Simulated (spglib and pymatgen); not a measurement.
Ho$_{2}$Al$_{3}$Co$_{14}$: hexagonal, a = 8.3436 Å, b = 8.3436 Å, c = 8.1483 Å, α = 90.00°, β = 90.00°, γ = 120.00°.

**Question.** Give the spacings of the planes (103) and (-1 2 3) and the angle between them.

**Answer.** d(103) = 2.542 Å, d(-1 2 3) = 2.276 Å, angle between normals 38.3°; both lie in the zone [-3 -3 1].

**Question.** Give the spacings of the planes (-1 3 2) and (3 0 -1) and the angle between them.

**Answer.** d(-1 3 2) = 2.269 Å, d(3 0 -1) = 2.310 Å, angle between normals 90.4°; both lie in the zone [-3 5 -9].

**Question.** Compute d for (121) and (-1 0 3) and their interplanar angle.

**Answer.** d(121) = 2.589 Å, d(-1 0 3) = 2.542 Å, angle between normals 87.4°; both lie in the zone [3 -2 1].

Coordinates from mp-1205177 of the Materials Project (computed, not measured). (spglib and pymatgen; tolerance 0.01 Å.)
